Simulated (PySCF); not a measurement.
Gas-phase reaction: 3 O + i-Si₄H₁₀ ⇌ (H₂SiO)₃ + SiH₄

Computed with PySCF and rigid-rotor harmonic-oscillator thermochemistry at 1 bar. † marks an energy on the PBE0/def2-TZVP geometry and frequencies; other levels use their own. 6-31G* has spherical d functions here. Open shells (unrestricted): O (multiplicity 3); the rest are closed-shell singlets. Spin-orbit splitting is ignored; it lowers the true energy and changes the entropy of O. B3LYP is the form with VWN-RPA correlation. (H₂SiO)₃: computed as isolated molecules; such fragments, hydroxides, amides, oligomers or adducts are transient or little studied in the gas.

M06-2X/def2-TZVP† gives ΔH°(298 K) = -2096 kJ.

What do B3LYP/def2-TZVP†, B3LYP/6-31G*, PBE0/def2-TZVP give?

B3LYP/def2-TZVP†: -2001 kJ; B3LYP/6-31G*: -1904 kJ; PBE0/def2-TZVP: -1957 kJ. For scale, ΔH°(298 K) is -2096 kJ at this level, -2052 kJ at ωB97M-V/def2-TZVP†, and runs from -2333 to -1349 kJ over the 17 levels computed.
